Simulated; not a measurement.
In doubt: one-shot GW on d or f shells is unsure, so the values of those runs are not to be relied on.

Excitons in BaSrCeSnO6 (F-43m).

```xyz
10
Lattice="0.0000 4.3015 4.3015 4.3015 0.0000 4.3015 4.3015 4.3015 0.0000" Properties=species:S:1:pos:R:3 pbc="T T T"
Ba    2.1507    2.1507    2.1507
Sr    6.4522    6.4522    6.4522
Ce    0.0000    0.0000    0.0000
Sn    4.3015    4.3015    4.3015
O     2.2202    4.3015    4.3015
O     6.3827    4.3015    4.3015
O     4.3015    4.3015    6.3827
O     4.3015    4.3015    2.2202
O     4.3015    2.2202    4.3015
O     4.3015    6.3827    4.3015
```

The cell and positions are those that the Materials Project relaxed with its own functionals (PBE, PBE+U or r2SCAN), kept fixed. Spin-orbit coupling is left out unless a run names it.

A Bethe-Salpeter run (PBE orbitals; 4×4×4 mesh, bands v18 to c7, scissors 2.63 eV, screening to 150 eV, broadening 0.15 eV) has a direct gap of 4.89 eV among its transition levels and RPA ε∞ of 4.61.

How strongly is the lowest exciton bound, is it bright, and where is the triplet?

The lowest singlet lies at 3.941 eV, 0.945 eV below the direct gap of 4.886 eV; all 12 listed states are dark or nearly so. The lowest triplet lies 2 meV below the lowest singlet, which need not be its partner. Averaged over the axes and within the window, the tallest peak of ε₂ lies at 6.6 eV without the electron-hole interaction and at 5.7 eV with it (not always the same feature), and its height goes from 3.8 to 3.7; the share of the area under ε₂ that lies below the direct gap goes from 2 % (broadening alone) to 13 %. One cell of this mesh carries a screened Coulomb term of about 0.41 eV (Madelung constant of a cube times e² over ε∞ and the supercell's size), and the binding is 2.3 times that, so the term does not set it; only a second mesh can show it settled.

Limits: static screening, a rigid shift from a G0W0 run not at the basis limit; f levels unsure; no spin polarisation; f levels unsure; no spin-orbit coupling.

Run time: 40 s on 1 × NVIDIA H100 80GB HBM3 (shared by up to 6 runs) with 2 threads of AMD EPYC 7R13 (Zen 3), shared host (G0W0 and BSE, PBE, BaSrCeSnO6, 10 atoms, k-mesh 4×4×4, cutoff 420 eV, 258 empty bands, screening cutoff 150 eV, plasmon pole).

[Paths, hosts, dates, memory and timing lines, banners, echoed tables and standing remarks are left out of the program output.]

[Logs are printed without paths, hosts, clocks, repeated set-up lines and the standing remarks that a program may print on its own settings, such as how far it seeks lower states.]

[Runs of the session that timed out or met a known fault of the program may be left out.]

[Cells called generated may have been cut or substituted from an entry of the Crystallography Open Database or the Materials Project.]

[Hosts, paths, dates, database ids (printed as entryN), source tags and the programs' standing remarks are cut or masked in the printed files.]
